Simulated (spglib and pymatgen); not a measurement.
```
Sr3Fe2Cu2S2O5
1.0
   -1.98260     1.98260    13.32917
    1.98260    -1.98260    13.32917
    1.98260     1.98260   -13.32917
Sr Fe Cu S O
3 2 2 2 5
Direct
  0.50000   0.50000   0.00000
  0.64232   0.64232   0.00000
  0.35768   0.35768   0.00000
  0.07229   0.07229   0.00000
  0.92771   0.92771   0.00000
  0.75000   0.25000   0.50000
  0.25000   0.75000   0.50000
  0.19783   0.19783   0.00000
  0.80217   0.80217   0.00000
  0.58276   0.08276   0.50000
  0.41724   0.91724   0.50000
  0.08276   0.58276   0.50000
  0.91724   0.41724   0.50000
  0.00000   0.00000   0.00000
```

Task: Give the reciprocal lattice vectors (with 2π) and the volume of the Brillouin zone.

Result: rows in 1/Å:
```
0.0000  1.5846  0.2357
1.5846  0.0000  0.2357
1.5846  1.5846  0.0000
```

Zone volume 1.184 Å⁻³.

Task: Reduce the Γ-centred 8×8×8 Monkhorst–Pack mesh by symmetry and time reversal: how many points are left?

Result: 59 of 512.

Task: Give a standard band path and its points in this reciprocal basis.

Result: Several could match; the one computed here: the path of Hinuma et al. (seekpath, lattice type tI2): Γ–X, X–P, P–N, N–Γ, Γ–M, M–S, S_0–Γ, X–R, G–M.

```
point       k1      k2       k3
-----  -------  ------  -------
Γ       0.0000  0.0000   0.0000
X       0.0000  0.0000   0.5000
P       0.2500  0.2500   0.2500
N       0.0000  0.5000   0.0000
M       0.5000  0.5000  -0.5000
S       0.2555  0.7445  -0.2555
S_0    -0.2555  0.2555   0.2555
R      -0.0111  0.0111   0.5000
G       0.5000  0.5000  -0.0111
```

The structure is the DFT-relaxed one (GGA, GGA+U or r2SCAN) of Materials Project entry mp-505310. (spglib and pymatgen; tolerance 0.01 Å.)
